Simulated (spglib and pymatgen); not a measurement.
SrCdAu: a form to analyse

Space group Pnma (No. 62); a = 7.7393 Å, b = 4.5255 Å, c = 8.9787 Å, α = 90.00°, β = 90.00°, γ = 90.00°

| atom | site | symmetry | x | y | z |
|---|---|---|---|---|---|
| Sr | 4c | .m. | 0.0356 | 0.2500 | 0.6843 |
| Cd | 4c | .m. | 0.1456 | 0.2500 | 0.0630 |
| Au | 4c | .m. | 0.2636 | 0.2500 | 0.3767 |

Which lines does a powder of this crystal give with Cu Kα radiation (λ = 1.54184 Å)?

Simulated powder pattern, Cu Kα, λ = 1.54184 Å (kinematic, ideal powder, no thermal factors, no anomalous dispersion; the 30 strongest lines at most, above 1 %, up to 2θ = 90°):

| 2θ (°) | d (Å) | I/Imax (%) | hkl |
|---|---|---|---|
| 15.11 | 5.862 | 11 | (101) |
| 22.00 | 4.041 | 26 | (011) |
| 22.90 | 3.883 | 32 | (102) |
| 22.98 | 3.870 | 24 | (200) |
| 24.86 | 3.582 | 16 | (111) |
| 30.33 | 2.947 | 40 | (112) |
| 30.39 | 2.941 | 16 | (210) |
| 32.02 | 2.795 | 100 | (211) |
| 32.06 | 2.791 | 9.5 | (103) |
| 35.98 | 2.496 | 59 | (013) |
| 36.23 | 2.479 | 19 | (301) |
| 37.87 | 2.376 | 46 | (113) |
| 39.84 | 2.263 | 46 | (020) |
| 40.17 | 2.245 | 12 | (004) |
| 40.32 | 2.237 | 38 | (302) |
| 41.53 | 2.174 | 25 | (311) |
| 43.12 | 2.098 | 19 | (213) |
| 46.45 | 1.955 | 11 | (122) |
| 46.79 | 1.942 | 13 | (204) |
| 54.94 | 1.671 | 11 | (321) |
| 57.98 | 1.591 | 26 | (322) |
| 58.17 | 1.586 | 11 | (314) |
| 63.09 | 1.474 | 11 | (224) |
| 63.30 | 1.469 | 11 | (106) |
| 64.46 | 1.445 | 19 | (511) |
| 66.75 | 1.401 | 11 | (315) |
| 67.45 | 1.389 | 12 | (231) |
| 69.82 | 1.347 | 8.4 | (033) |
| 77.46 | 1.232 | 12 | (126) |
| 77.72 | 1.229 | 8.8 | (522)+(611) |

Coordinates from mp-1095513 of the Materials Project (computed, not measured). Analysis: spglib and pymatgen, 0.01 Å.
